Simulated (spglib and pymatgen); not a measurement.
## Ba5Ga5Pb in P-6m2

```cif
data_Ba5Ga5Pb
_chemical_formula_sum 'Ba5 Ga5 Pb1'
_space_group_name_H-M_alt 'P-6m2'
_space_group_IT_number 187
_space_group_name_Hall 'P -6 2'
_cell_length_a 6.02865
_cell_length_b 6.02865
_cell_length_c 11.06897
_cell_angle_alpha 90.000
_cell_angle_beta 90.000
_cell_angle_gamma 120.000
loop_
_atom_site_label
_atom_site_type_symbol
_atom_site_symmetry_multiplicity
_atom_site_Wyckoff_symbol
_atom_site_fract_x
_atom_site_fract_y
_atom_site_fract_z
_atom_site_occupancy
Ba1 Ba 2 i 0.66667 0.33333 0.33162 1
Ba2 Ba 2 h 0.33333 0.66667 0.20530 1
Ba3 Ba 1 a 0.00000 0.00000 0.00000 1
Ga1 Ga 2 g 0.00000 0.00000 0.32913 1
Ga2 Ga 3 k 0.18075 0.36149 0.50000 1
Pb1 Pb 1 e 0.66667 0.33333 0.00000 1
```

**Question.** Do the factor-group analysis of the Γ-point phonons.

**Answer.** Point group -6m2, 11 atoms in the primitive cell, 33 modes. Γ = 4A1' + A2' + 7E' + 6A2'' + 4E''. Acoustic: E' + A2''. IR active: 6E' + 5A2''. Raman active: 4A1' + 6E' + 4E''. Silent: A2'. (Labels as in phonopy's character tables, standard setting.)…

Coordinates from mp-605650 of the Materials Project (computed, not measured). (spglib and pymatgen; tolerance 0.01 Å.)
